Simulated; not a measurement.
# Si on Mo(110): change of the work function

Wanted: Δφ(θ) for Si/Mo(110), starting from the hollow site.

Main program and level: unnamed code; plane-wave DFT, PBE, built-in PAW.

### Step 1. Starting point

The cell holds 4 atoms: 4 Mo. Cell: a = 2.728 Å, b = 2.728 Å, c = 24.682 Å, α = 90.0°, β = 90.0°, γ = 70.5°. Vacuum lies along c.

### Step 2. The clean slab

The bare slab comes first, as the zero from which every change is counted. The two lowest layers are held at bulk places and the upper ones relax. The dipole correction removes the false field that a one-sided slab makes across the periodic vacuum, so each face gets a flat vacuum level of its own.

File input.yaml:

```yaml
crystal:
  lattice:
    - [2.2273863607, -1.575, 0.0]
    - [2.2273863607, 1.575, 0.0]
    - [0.0, 0.0, 24.6821590822]
  atoms:
    - { symbol: Mo, position: [0.0, 0.0, 0.3646358477] }
    - { symbol: Mo, position: [0.5, 0.5, 0.4548786159] }
    - { symbol: Mo, position: [0.0, 0.0, 0.5451213841] }
    - { symbol: Mo, position: [0.5, 0.5, 0.6353641523] }
kpoints:
  mp_grid: { grid: [12, 12, 1] }
hamiltonian:
  xc: pbe
scf:
  occupations: { method: fermi_dirac, width: 0.1 }
  convergence: { dr2_threshold: 1.0e-08 }
efield:
  axis: 3
  dipole_correction: true
  ramp_position: 0.97
  ramp_width: 0.06
relax:
  f_tol: 0.02
  max_steps: 60
  constraints: [{ sites: [0, 1] }]
output:
  write_potential: true
  write_density: true
  volumetric_format: npy
```

Launch:

```console
$ dft run input.yaml --threads 4 --pin off --max-ram 16384MiB --backend cpu --events-out ev --progress --plain --runs-dir out
```

Numbers of over 12 decimals in the logs are rounded to 6 here.

The log of the run:

```text
Engine: dft, aarch64-unknown-linux-gnu
Pseudopotentials: kind: paw
Pseudopotential: Mo, paw, valence charge 14, recommended cutoff 420 eV (normal), Mo.paw
Functional definition: PBE
  parameter kappa = 0.804
  parameter beta = 0.066725
  exchange = pbe_x(kappa = kappa, mu = beta*pi^2/3)
  correlation = pbe_c(beta = beta)
Crystal: 4 atoms, lattice volume = 173.177 Å³
Basis set: ecut = 420 eV, 3445 PW (Γ), exchange–correlation on 40×40×360 points (8 copies of the dense FFT grid, shifted against one another)
Bands: 34, of which v1, the nominal top of the filled ones, is band 28 counted from 1 (27 counted from 0)
Symmetry: 4 space group operations
k-points: 43 of 144
Non-local potential: Mo, projectors of the file, l = 0: 3, l = 1: 2, l = 2: 2, l = 3: 1
PAW form: soft (Blöchl's): semilocal exchange-correlation on the pseudo side does not see the compensation charge
PAW one-centre angular grid: Mo, 590 points (default); XC on 64 Gauss nodes
Initial density: superposition of atomic densities (neutral atoms: chi_scale 0, normalization atom), corrected by the library's trained network
Initial wavefunctions: pseudopotential atomic-orbital guess
Functional: x = pbe(κ = 0.804, μ = 0.219515), c = pbe(β = 0.066725)
SCF iter   1: F=—  HF=-19821.647128 eV  |F-HF|=—  |Δ(HF+E_count)|=         —  Δρ=3.78e-3  dr2=1.40e-1  ethr=1.77e-3  p=-0.000 e·Å  D=-4.77e-14 V/Å  ΔV_dip=0.00 eV  dr2_dipole=1.17e-6  V_vac-E_F(+/−)=4.86/4.86 eV  ⟨swp⟩=8.9  Hψ=15645  notcnv=0  defer=5
efield: sawtooth ramp at fractional position 0.9700 (set: `efield.ramp_position`, or a place that a band, a saddle search or an elastic batch's reference lends), width 0.0600; the density the first Hamiltonian is built on has a dipole p = -0.000 e·Å; the dipole correction subtracts the counter field D = -4.77e-14 V/Å, which shifts the + side's vacuum level by +0.00 eV against the − side's; the planar-averaged density in the ramp window peaks in size at 1.4e-5 e/Å³
automatic band count: the SCF goes on with 40 bands, as 34 were too few: the levels above may hold too much charge
preconditioner: auto → LDOS  [metal: Δε(μ)=0.026 eV  Ē_g=5.170 eV  σ=0.100 eV  W_gap=0.07  n_scr=16 (ndim 8)  ℏωp=13.8 eV  f_vac=0.563  D(μ)=3.57/eV (n_scr^D=14)  β→1.0]
SCF iter   2: F=—  HF=-19821.643445 eV  |F-HF|=—  |Δ(HF+E_count)|=   3.68e-3  Δρ=1.93e-3  dr2=1.96e-2  ethr=2.50e-4  p=0.000 e·Å  D=4.94e-6 V/Å  ΔV_dip=-0.00 eV  dr2_dipole=1.04e-6  V_vac-E_F(+/−)=4.70/4.70 eV  ⟨swp⟩=2.1  Hψ=2763  notcnv=0  defer=21
SCF iter   3: F=—  HF=-19821.641432 eV  |F-HF|=—  |Δ(HF+E_count)|=   2.01e-3  Δρ=5.02e-4  dr2=1.45e-3  ethr=3.50e-5  p=0.000 e·Å  D=3.71e-6 V/Å  ΔV_dip=-0.00 eV  dr2_dipole=1.26e-7  V_vac-E_F(+/−)=4.72/4.72 eV  ⟨swp⟩=2.2  Hψ=2388  notcnv=0  defer=21
SCF iter   4: F=—  HF=-19821.641192 eV  |F-HF|=—  |Δ(HF+E_count)|=   2.41e-4  Δρ=1.36e-4  dr2=7.48e-5  ethr=2.60e-6  p=0.000 e·Å  D=1.73e-6 V/Å  ΔV_dip=-0.00 eV  dr2_dipole=3.26e-8  V_vac-E_F(+/−)=4.71/4.71 eV  ⟨swp⟩=3.0  Hψ=2598  notcnv=0  defer=21
SCF iter   5: F=—  HF=-19821.641212 eV  |F-HF|=—  |Δ(HF+E_count)|=   2.06e-5  Δρ=3.96e-5  dr2=6.14e-6  ethr=1.34e-7  p=0.000 e·Å  D=1.84e-7 V/Å  ΔV_dip=-0.00 eV  dr2_dipole=7.59e-10  V_vac-E_F(+/−)=4.70/4.70 eV  ⟨swp⟩=2.6  Hψ=2473  notcnv=0  defer=21
SCF iter   6: F=—  HF=-19821.641292 eV  |F-HF|=—  |Δ(HF+E_count)|=   7.97e-5  Δρ=1.55e-5  dr2=8.69e-7  ethr=1.10e-8  p=-0.000 e·Å  D=-9.75e-8 V/Å  ΔV_dip=0.00 eV  dr2_dipole=2.59e-12  V_vac-E_F(+/−)=4.70/4.70 eV  ⟨swp⟩=2.1  Hψ=2413  notcnv=0  defer=21
SCF iter   7: F=—  HF=-19821.641293 eV  |F-HF|=—  |Δ(HF+E_count)|=   4.78e-7  Δρ=4.02e-6  dr2=7.38e-8  ethr=1.55e-9  p=-0.000 e·Å  D=-1.25e-7 V/Å  ΔV_dip=0.00 eV  dr2_dipole=3.69e-11  V_vac-E_F(+/−)=4.69/4.69 eV  ⟨swp⟩=2.1  Hψ=2303  notcnv=0  defer=21
SCF iter   8: F=-19821.641293 eV  HF=-19821.641293 eV  |F-HF|=4.27e-9  |Δ(HF+E_count)|=   8.39e-8  Δρ=1.47e-6  dr2=6.62e-9  ethr=1.79e-11  p=-0.000 e·Å  D=-2.43e-8 V/Å  ΔV_dip=0.00 eV  dr2_dipole=1.83e-12  V_vac-E_F(+/−)=4.69/4.69 eV  ⟨swp⟩=10.7  Hψ=11440  notcnv=0
SCF 1 converged in 8 iterations: F = -19821.641293 eV  dr2 = 6.62e-9
  greatest PAW one-centre occupation: 0.998 electrons in one spin orbital (limit 2), on the Mo atom at site 0 (counted from 0), in its partial waves of l = 0
relax step   1: F+E_penalty+E_count = -19821.64129266 eV  Δ(F+E_penalty+E_count) = +0.000e0 eV  max|allowed force component| = 6.071e-1 eV/Å  Δτ_max = 0.0000 Å  (8 SCF iters, accepted)
Bands: 40, of which v1, the nominal top of the filled ones, is band 28 counted from 1 (27 counted from 0)
Initial density: handed on by an earlier stage of this run
Initial wavefunctions: those handed on with the density
iter 1 solved again at ethr=6.81e-4 eV; its pass at ethr=3.10e-3 eV (dr2=3.81e-1 eV) is discarded
SCF iter   1: F=—  HF=-19821.655302 eV  |F-HF|=—  |Δ(HF+E_count)|=         —  Δρ=9.01e-3  dr2=3.79e-1  ethr=6.81e-4  p=0.000 e·Å  D=7.11e-7 V/Å  ΔV_dip=-0.00 eV  dr2_dipole=2.16e-3  V_vac-E_F(+/−)=4.71/4.71 eV  ⟨swp⟩=1.6  Hψ=6582  notcnv=0  defer=26
efield: sawtooth ramp at fractional position 0.9700 (set: `efield.ramp_position`, or a place that a band, a saddle search or an elastic batch's reference lends), width 0.0600; the density the first Hamiltonian is built on has a dipole p = 0.000 e·Å; the dipole correction subtracts the counter field D = 7.11e-7 V/Å, which shifts the + side's vacuum level by -0.00 eV against the − side's; the planar-averaged density in the ramp window peaks in size at 3.6e-6 e/Å³
preconditioner: auto → LDOS  [metal: Δε(μ)=0.032 eV  Ē_g=5.280 eV  σ=0.100 eV  W_gap=0.08  n_scr=16 (ndim 8)  ℏωp=13.8 eV  f_vac=0.569  D(μ)=3.64/eV (n_scr^D=14)  β→1.0]
SCF iter   2: F=—  HF=-19821.637650 eV  |F-HF|=—  |Δ(HF+E_count)|=   1.77e-2  Δρ=4.01e-3  dr2=1.08e-1  ethr=6.78e-4  p=0.007 e·Å  D=7.44e-3 V/Å  ΔV_dip=-0.18 eV  dr2_dipole=1.22e-3  V_vac-E_F(+/−)=4.51/4.69 eV  ⟨swp⟩=2.3  Hψ=2710  notcnv=0  defer=26
SCF iter   3: F=—  HF=-19821.629266 eV  |F-HF|=—  |Δ(HF+E_count)|=   8.38e-3  Δρ=1.79e-3  dr2=1.82e-2  ethr=1.92e-4  p=0.006 e·Å  D=6.37e-3 V/Å  ΔV_dip=-0.16 eV  dr2_dipole=2.87e-4  V_vac-E_F(+/−)=4.55/4.71 eV  ⟨swp⟩=2.4  Hψ=3010  notcnv=0  defer=26
SCF iter   4: F=—  HF=-19821.625514 eV  |F-HF|=—  |Δ(HF+E_count)|=   3.75e-3  Δρ=4.20e-4  dr2=7.00e-4  ethr=3.26e-5  p=0.007 e·Å  D=7.29e-3 V/Å  ΔV_dip=-0.18 eV  dr2_dipole=1.75e-5  V_vac-E_F(+/−)=4.52/4.70 eV  ⟨swp⟩=3.0  Hψ=2790  notcnv=0  defer=26
[...]
SCF iter   2: F=—  HF=-19821.665870 eV  |F-HF|=—  |Δ(HF+E_count)|=   3.93e-3  Δρ=2.32e-3  dr2=4.41e-2  ethr=1.98e-4  p=0.006 e·Å  D=6.20e-3 V/Å  ΔV_dip=-0.15 eV  dr2_dipole=3.08e-3  V_vac-E_F(+/−)=4.55/4.71 eV  ⟨swp⟩=2.0  Hψ=2812  notcnv=0  defer=26
SCF iter   3: F=—  HF=-19821.662933 eV  |F-HF|=—  |Δ(HF+E_count)|=   2.94e-3  Δρ=8.29e-4  dr2=4.40e-3  ethr=7.87e-5  p=0.006 e·Å  D=6.03e-3 V/Å  ΔV_dip=-0.15 eV  dr2_dipole=6.38e-4  V_vac-E_F(+/−)=4.55/4.70 eV  ⟨swp⟩=2.0  Hψ=2291  notcnv=0  defer=26
SCF iter   4: F=—  HF=-19821.662283 eV  |F-HF|=—  |Δ(HF+E_count)|=   6.51e-4  Δρ=2.74e-4  dr2=4.17e-4  ethr=7.86e-6  p=0.005 e·Å  D=5.31e-3 V/Å  ΔV_dip=-0.13 eV  dr2_dipole=6.02e-5  V_vac-E_F(+/−)=4.57/4.70 eV  ⟨swp⟩=3.5  Hψ=3106  notcnv=0  defer=26
SCF iter   5: F=—  HF=-19821.662246 eV  |F-HF|=—  |Δ(HF+E_count)|=   3.68e-5  Δρ=7.82e-5  dr2=1.95e-5  ethr=7.45e-7  p=0.005 e·Å  D=5.03e-3 V/Å  ΔV_dip=-0.12 eV  dr2_dipole=1.51e-6  V_vac-E_F(+/−)=4.57/4.70 eV  ⟨swp⟩=2.5  Hψ=2546  notcnv=0  defer=26
SCF iter   6: F=—  HF=-19821.662253 eV  |F-HF|=—  |Δ(HF+E_count)|=   7.25e-6  Δρ=2.97e-5  dr2=1.84e-6  ethr=3.47e-8  p=0.005 e·Å  D=4.92e-3 V/Å  ΔV_dip=-0.12 eV  dr2_dipole=6.05e-9  V_vac-E_F(+/−)=4.57/4.70 eV  ⟨swp⟩=2.1  Hψ=2333  notcnv=0  defer=26
SCF iter   7: F=—  HF=-19821.662328 eV  |F-HF|=—  |Δ(HF+E_count)|=   7.45e-5  Δρ=1.27e-5  dr2=5.17e-7  ethr=3.28e-9  p=0.005 e·Å  D=4.84e-3 V/Å  ΔV_dip=-0.12 eV  dr2_dipole=2.83e-8  V_vac-E_F(+/−)=4.58/4.70 eV  ⟨swp⟩=2.1  Hψ=2436  notcnv=0  defer=26
SCF iter   8: F=—  HF=-19821.662328 eV  |F-HF|=—  |Δ(HF+E_count)|=   8.29e-8  Δρ=2.78e-6  dr2=3.22e-8  ethr=9.24e-10  p=0.005 e·Å  D=4.83e-3 V/Å  ΔV_dip=-0.12 eV  dr2_dipole=1.60e-9  V_vac-E_F(+/−)=4.58/4.70 eV  ⟨swp⟩=2.8  Hψ=3061  notcnv=0  defer=26
SCF iter   9: F=-19821.662328 eV  HF=-19821.662328 eV  |F-HF|=6.62e-9  |Δ(HF+E_count)|=   1.90e-8  Δρ=8.02e-7  dr2=1.26e-9  ethr=1.79e-11  p=0.005 e·Å  D=4.82e-3 V/Å  ΔV_dip=-0.12 eV  dr2_dipole=8.06e-15  V_vac-E_F(+/−)=4.58/4.70 eV  ⟨swp⟩=10.1  Hψ=11130  notcnv=0
SCF 3 converged in 9 iterations: F = -19821.662328 eV  dr2 = 1.26e-9
relax step   3: F+E_penalty+E_count = -19821.66232783 eV  Δ(F+E_penalty+E_count) = -2.104e-2 eV  max|allowed force component| = 1.718e-1 eV/Å  Δτ_max = 0.0695 Å  (9 SCF iters, accepted)
SCF iter   1: F=—  HF=-19821.663916 eV  |F-HF|=—  |Δ(HF+E_count)|=         —  Δρ=8.39e-4  dr2=3.50e-3  ethr=6.23e-5  p=0.005 e·Å  D=4.82e-3 V/Å  ΔV_dip=-0.12 eV  dr2_dipole=1.17e-4  V_vac-E_F(+/−)=4.57/4.69 eV  ⟨swp⟩=2.4  Hψ=3395  notcnv=0  defer=26
efield: sawtooth ramp at fractional position 0.9700 (set: `efield.ramp_position`, or a place that a band, a saddle search or an elastic batch's reference lends), width 0.0600; the density the first Hamiltonian is built on has a dipole p = 0.005 e·Å; the dipole correction subtracts the counter field D = 4.82e-3 V/Å, which shifts the + side's vacuum level by -0.12 eV against the − side's; the planar-averaged density in the ramp window peaks in size at 4.2e-6 e/Å³
preconditioner: auto → LDOS  [metal: Δε(μ)=0.010 eV  Ē_g=5.198 eV  σ=0.100 eV  W_gap=0.02  n_scr=16 (ndim 8)  ℏωp=13.8 eV  f_vac=0.567  D(μ)=3.47/eV (n_scr^D=14)  β→1.0]
SCF iter   2: F=—  HF=-19821.663778 eV  |F-HF|=—  |Δ(HF+E_count)|=   1.38e-4  Δρ=4.26e-4  dr2=1.37e-3  ethr=6.24e-6  p=0.004 e·Å  D=4.06e-3 V/Å  ΔV_dip=-0.10 eV  dr2_dipole=2.10e-5  V_vac-E_F(+/−)=4.60/4.70 eV  ⟨swp⟩=2.0  Hψ=2569  notcnv=0  defer=26
SCF iter   3: F=—  HF=-19821.663680 eV  |F-HF|=—  |Δ(HF+E_count)|=   9.75e-5  Δρ=1.70e-4  dr2=1.67e-4  ethr=2.44e-6  p=0.004 e·Å  D=4.18e-3 V/Å  ΔV_dip=-0.10 eV  dr2_dipole=3.14e-6  V_vac-E_F(+/−)=4.59/4.69 eV  ⟨swp⟩=2.0  Hψ=2242  notcnv=0  defer=26
SCF iter   4: F=—  HF=-19821.663648 eV  |F-HF|=—  |Δ(HF+E_count)|=   3.23e-5  Δρ=4.02e-5  dr2=5.53e-6  ethr=2.98e-7  p=0.004 e·Å  D=4.07e-3 V/Å  ΔV_dip=-0.10 eV  dr2_dipole=5.62e-7  V_vac-E_F(+/−)=4.60/4.70 eV  ⟨swp⟩=3.4  Hψ=3040  notcnv=0  defer=26
SCF iter   5: F=—  HF=-19821.663725 eV  |F-HF|=—  |Δ(HF+E_count)|=   7.67e-5  Δρ=1.23e-5  dr2=5.71e-7  ethr=9.88e-9  p=0.004 e·Å  D=3.99e-3 V/Å  ΔV_dip=-0.10 eV  dr2_dipole=4.19e-8  V_vac-E_F(+/−)=4.60/4.70 eV  ⟨swp⟩=2.7  Hψ=2627  notcnv=0  defer=26
SCF iter   6: F=—  HF=-19821.663725 eV  |F-HF|=—  |Δ(HF+E_count)|=   2.10e-7  Δρ=3.79e-6  dr2=5.79e-8  ethr=1.02e-9  p=0.004 e·Å  D=3.95e-3 V/Å  ΔV_dip=-0.10 eV  dr2_dipole=2.24e-9  V_vac-E_F(+/−)=4.60/4.70 eV  ⟨swp⟩=2.3  Hψ=2351  notcnv=0  defer=26
SCF iter   7: F=-19821.663725 eV  HF=-19821.663725 eV  |F-HF|=3.88e-9  |Δ(HF+E_count)|=   3.93e-8  Δρ=1.56e-6  dr2=8.52e-9  ethr=1.79e-11  p=0.004 e·Å  D=3.94e-3 V/Å  ΔV_dip=-0.10 eV  dr2_dipole=2.54e-10  V_vac-E_F(+/−)=4.60/4.70 eV  ⟨swp⟩=10.8  Hψ=11535  notcnv=0
SCF 4 converged in 7 iterations: F = -19821.663725 eV  dr2 = 8.52e-9
relax step   4: F+E_penalty+E_count = -19821.66372504 eV  Δ(F+E_penalty+E_count) = -1.397e-3 eV  max|allowed force component| = 6.160e-3 eV/Å  Δτ_max = 0.0105 Å  (7 SCF iters, accepted)
NSCF: frozen V_eff on 43 k-points
the band table was solved once a step of the walk had ended and its energy, with any forces and stress, was formed, with the checks that follow a solve (8320 applications of the Hamiltonian). They found nothing against the state; the energy, forces and stress were not computed again (output.eigenvalues in the input reference)
SCF converged after 7 iterations
Free energy (F): -19821.663725 eV
Harris-Foulkes:  -19821.663725 eV  (|F-HF|=3.88e-9)
Internal energy: -19821.546906 eV  (E = F + TS)
E sigma→0 (E₀):  -19821.605316 eV
Entropy (-TS):   -0.116819 eV (-29.205 meV/atom)
Fermi energy:    4.749028 eV
Dipole field:    D = 0.003959 V/Å  (p = 0.003789 e·Å, saw-weighted, corrected)
Work function:   Φ+ = 4.5981 eV   Φ− = 4.6959 eV
Levels:          The Fermi level and band energies are counted from a zero that moves with the ramp; work functions are not
--- Per-component energies (eV) ---
  E_band       = -1128.803101
  E_kinetic    = 1758.636077
  E_local      = -73076.344926  (includes V_loc(G=0)·N_el)
  E_nonlocal   = 573.008626
  E_hartree    = 35551.714988
  E_xc         = -730.509318
  E_vxc        = -911.323818  (∫ρ·V_xc dr)
  E_paw        = -12805.328642  (= ΣΔE_a)
  E_vpaw       = -576.218629  (= ΣTr[D̂ρ^β])
  E_aug_tail   = 0.000170  (compensation charges beyond the density's cutoff)
  E_efield     = 0.000007  (sawtooth field / dipole correction)
  E_vefield    = 0.002053  (∫n·V_field dr)
  E_ewald      = 28907.276112
  E_smearing   = -0.116819  (= −TS)
  E_closure    = -0.000000  (closes the sum)
  Σ components = -19821.663725   (vs F -19821.663725, Δ=0.00e0)
--- Forces (eV/Å), atoms counted from 1 ---
  atom   1  Mo     0.00000000     0.00000000     0.48968382
  atom   2  Mo     0.00000000    -0.00000000    -0.48732685
  atom   3  Mo     0.00000000    -0.00000000    -0.00615989
  atom   4  Mo     0.00000000     0.00000000     0.00374740
  max |Σ_I F_I| component: 5.55e-5 eV/Å
--- Band table (eV; the first three rows and the last of 43) ---
  k-point 0: bands = [... 24 lower, 3.2679, 3.3587, 3.5222, 3.7666, 4.8655, 5.1015, 5.8499, 5.9160, ... 8 higher]
  k-point 1: bands = [... 24 lower, 3.1262, 3.2374, 3.5562, 3.9741, 4.5550, 5.1890, 5.4643, 5.7715, ... 8 higher]
  k-point 2: bands = [... 24 lower, 2.9540, 3.0742, 3.7021, 3.9784, 4.4501, 4.6794, 5.6510, 5.7078, ... 8 higher]
  k-point 42: bands = [... 24 lower, 3.2412, 5.2680, 5.2859, 5.5507, 5.7353, 6.1980, 7.4154, 7.7054, ... 8 higher]
--- Relaxed structure (4 steps of the walk, 3 accepted, 0 SCFs on fresh bases) ---
  F+E_penalty+E_count = -19821.66372504 eV   max|allowed force component| = 6.160e-3 eV/Å
  atoms:
    - { symbol: Mo, position: [0.0, 0.0, 0.364636] }
    - { symbol: Mo, position: [0.500000, 0.500000, 0.454879] }
    - { symbol: Mo, position: [-3.9180990042764115e-19, 3.9180990042764115e-19, 0.546022] }
    - { symbol: Mo, position: [0.500000, 0.500000, 0.632974] }
```

It took 26 s on 4 threads of Arm Neoverse V1, shared host; peak memory 0.58 GiB; 1.7 min of CPU time.

Step by step:

```tsv
step	energy less that of the first step (eV)	largest force component (eV/Å)
1	0.0000	0.6071
2	0.0156	0.8030
3	-0.0210	0.1718
4	-0.0224	0.0062
```

Relaxation step 2 was tried and not accepted.

Forces are held to the 4 operations that the run works with; a distortion that breaks them can't arise in this run.

The atoms that moved most (Å):

```tsv
atom	dx	dy	dz	length
Mo4	0.000	0.000	-0.059	0.059
Mo3	0.000	0.000	0.022	0.022
```

Final coordinates:

```xyz
4
Lattice="2.2274 -1.5750 0.0000 2.2274 1.5750 0.0000 0.0000 0.0000 24.6822" Properties=species:S:1:pos:R:3
Mo    0.0000    0.0000    9.0000
Mo    2.2274    0.0000   11.2274
Mo    0.0000    0.0000   13.4770
Mo    2.2274    0.0000   15.6232
```

Numbers from this step:

```yaml
energy_at_zero_smearing: -19821.6053 eV
work_function_upper_face: 4.598 eV
work_function_lower_face: 4.696 eV
dipole_along_the_normal: 0.003789 e·Å
step_between_the_vacuum_levels: -0.09771 eV
```

Running mean over 2.227 Å of the planar mean; the ramp of the sawtooth is left out. Table of electron's electrostatic potential energy less the Fermi level by z:

```tsv
z (Å)	electron's electrostatic potential energy less the Fermi level (eV)
3.5	4.70
4.0	4.69
4.5	4.69
5.0	4.68
5.5	4.65
6.0	4.55
6.5	4.23
7.0	3.21
7.5	-0.134
8.0	-5.98
8.5	-10.8
9.0	-12.4
9.5	-12.6
10.0	-12.7
10.5	-12.8
11.0	-12.9
11.5	-12.9
12.0	-12.7
12.5	-12.7
13.0	-12.8
13.5	-13.0
14.0	-13.4
14.5	-13.7
15.0	-13.3
15.5	-12.7
16.0	-11.5
16.5	-7.48
17.0	-1.49
17.5	2.59
18.0	3.99
18.5	4.41
19.0	4.54
19.5	4.58
20.0	4.59
20.5	4.60
21.0	4.60
21.5	4.60
```

The relaxation took 4 steps and lowered the energy by 0.022 eV; the largest force on the free atoms ends at 0.0062 eV/Å.

The work function of the upper face is 4.60 eV.

(Continued in part 2 of 4.)

[Logs are printed without paths, hosts, clocks, repeated set-up lines and the standing remarks that a program may print on its own settings, such as how far it seeks lower states.]

[Hosts, paths, dates, database ids (printed as entryN), source tags and the programs' standing remarks are cut or masked in the printed files.]

[Maps of the electrostatic potential energy from the program leave out the sawtooth potential of an applied field or a dipole correction, so their vacuum need not be flat; planar profiles and work functions include it.]
